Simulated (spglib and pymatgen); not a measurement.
Li2MnBr4: a form to analyse

```
CELL_PARAMETERS angstrom
      3.88551    -5.50351     0.00000
      3.88551     5.50351     0.00000
      0.00000     0.00000     3.86420
ATOMIC_POSITIONS crystal
  Li 0.50000 0.00000 0.50000
  Li 0.00000 0.50000 0.50000
  Mn 0.00000 0.00000 0.00000
  Br 0.75905 0.75905 0.50000
  Br 0.24095 0.24095 0.50000
  Br 0.75642 0.24358 0.00000
  Br 0.24358 0.75642 0.00000
```

### Question
Determine the space group and list the independent atoms.

### Answer
Orthorhombic, point group mmm, Pearson symbol oS14; the primitive cell holds 7 atoms. Sites, in one of the equivalent choices of origin:

Space group Cmmm (No. 65); a = 7.7710 Å, b = 11.0070 Å, c = 3.8642 Å, α = 90.00°, β = 90.00°, γ = 90.00°

```csv
atom,site,symmetry,x,y,z
Li,4f,..2/m,0.2500,0.2500,0.5000
Mn,2a,mmm,0.0000,0.0000,0.0000
Br,4h,2mm,0.2591,0.5000,0.5000
Br,4i,m2m,0.0000,0.2436,0.0000
```

Coordinates from mp-28250 of the Materials Project (computed, not measured). (spglib and pymatgen; tolerance 0.01 Å.)
